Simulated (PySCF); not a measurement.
Gas-phase reaction: 2 SiH2Cl + 3 SiCl4 + HCl = 5 SiHCl3

Computed with PySCF and rigid-rotor harmonic-oscillator thermochemistry at 1 bar. † marks an energy on the PBE0/def2-TZVP geometry and frequencies; other levels use their own. MP2 freezes the core. Open shells (unrestricted): SiH2Cl (multiplicity 2); the rest are closed-shell singlets. SiH2Cl: computed as isolated molecules; such fragments, hydroxides, amides, oligomers or adducts are transient or little studied in the gas. MP2 isn't extrapolated to the basis-set limit.

| level | ΔH°(298 K), kJ |
|---|---|
| M06-2X/def2-TZVP† | (withheld) |
| MP2/def2-TZVPP† | (withheld) |
| PBE/def2-SVP | -397 |
| r2SCAN/def2-TZVP† | -413 |
| LDA/def2-TZVP† | -443 |
| ωB97M-V/def2-TZVP† | (withheld) |

Q: Fill in the missing entries.

A: 
- M06-2X/def2-TZVP†, ΔH°(298 K), kJ: -431
- MP2/def2-TZVPP†, ΔH°(298 K), kJ: -437
- ωB97M-V/def2-TZVP†, ΔH°(298 K), kJ: -445
